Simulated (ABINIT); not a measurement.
Worked example: self-consistent single point of KCl (I4mm, 2 atoms in the cell) in ABINIT.

Method of the run: PBE, norm-conserving pseudopotentials (PseudoDojo nc-sr-05 PBE standard) (plane waves; ABINIT).

```
CELL_PARAMETERS angstrom
      0.00000     3.13557     3.13557
      3.13557     0.00000     3.13557
      3.13557     3.13557     0.00000
ATOMIC_POSITIONS crystal
  K  0.00797 0.00797 0.99203
  Cl 0.50000 0.50000 0.50000
```

Reference input (self-consistent single point, DFT, PBE, plane waves, norm-conserving pseudopotentials (PseudoDojo nc-sr-05 PBE standard)): pseudos = [K.upf, Cl.upf]; ecut = 37 Ha; ixc = 11; occopt = 3; tsmear = 0.02 eV; ngkpt = 3 3 3; nshiftk = 1; shiftk = 0 0 0; potentials = PseudoDojo nc-sr-05 PBE standard; nband = 13; kptopt = 1; nstep = 80. This run's input differs from it in these lines:

```diff
@@ -21,3 +21,3 @@
 kptopt 1
-ngkpt 3 3 3
+ngkpt 7 7 7
 nshiftk 1
```

Output (repeated stretches shortened):

```
--- !BeginCycle
solver: {iscf: 7, nstep: 80, nline: 4, wfoptalg: 0, }
tolerances: {toldfe: 1.00E-09, }
...

     iter   Etot(hartree)      deltaE(h)  residm     vres2
 ETOT  1  -46.571223103750    -4.657E+01 5.402E-02 1.874E+02
 ETOT  2  -46.596574986352    -2.535E-02 8.553E-03 1.547E+01
 ETOT  3  -46.598185264094    -1.610E-03 8.069E-03 1.353E+00
 ETOT  4  -46.598229261388    -4.400E-05 2.456E-03 7.428E-02
 ETOT  5  -46.598230340049    -1.079E-06 2.373E-03 1.103E-03
 ETOT  6  -46.598230367160    -2.711E-08 1.094E-03 1.170E-05
 ETOT  7  -46.598230368508    -1.348E-09 5.368E-04 7.664E-07
 ETOT  8  -46.598230368583    -7.478E-11 3.642E-04 1.844E-08
 ETOT  9  -46.598230368586    -2.913E-12 2.109E-04 1.536E-09
 At SCF step    9, etot is converged :
  for the second time, diff in etot=  2.913E-12 < toldfe=  1.000E-09

 Cartesian components of stress tensor (hartree/bohr^3)
  sigma(1 1)= -3.21706842E-05  sigma(3 2)=  0.00000000E+00
  sigma(2 2)= -3.21706842E-05  sigma(3 1)=  0.00000000E+00
  sigma(3 3)= -3.44945416E-05  sigma(2 1)=  0.00000000E+00

 ----iterations are completed or convergence reached----

 reduced coordinates (array xred) for    2 atoms
       0.007972999961      0.007972999961      0.992026995674
       0.499999997818      0.499999997818      0.499999997818
 cartesian forces (eV/Angstrom) at end:
    1      0.00000000000000     0.00000000000000    -0.06990711465632
    2     -0.00000000000000    -0.00000000000000     0.06990711465632
 frms,max,avg= 4.0360891E-02 6.9907115E-02   0.000E+00  0.000E+00 -1.725E-06 e/A
   [... lines left out ...]
 Fermi (or HOMO) energy (eV) =   1.87558   Average Vxc (eV)=  -7.68166
   [... lines left out ...]
total_energy        : -4.65982303685857E+01
total_energy_eV     : -1.26800233375630E+03
band_energy         : -5.43342343922378E+00
...

-Cartesian components of stress tensor (GPa)         [Pressure=  9.6928E-01 GPa]
- sigma(1 1)= -9.46494047E-01  sigma(3 2)=  0.00000000E+00
- sigma(2 2)= -9.46494047E-01  sigma(3 1)=  0.00000000E+00
- sigma(3 3)= -1.01486428E+00  sigma(2 1)=  0.00000000E+00

 Calculation completed.
```

The run converged in 9 iterations. Against the reference run the free energy falls by 1.5 meV/atom, the pressure moves little (0.99 to 0.97 GPa), the largest force stays at 0.070 eV/Å and the gap on the mesh hardly changes (5.224 to 5.227 eV).

The starting cell has typed, rounded lattice constants, without a prior relaxation at this level. Its lattice was rescaled by up to half a per cent. One atom was moved a little off its site on purpose.

Cost on one core of a shared machine: roughly 90 s.
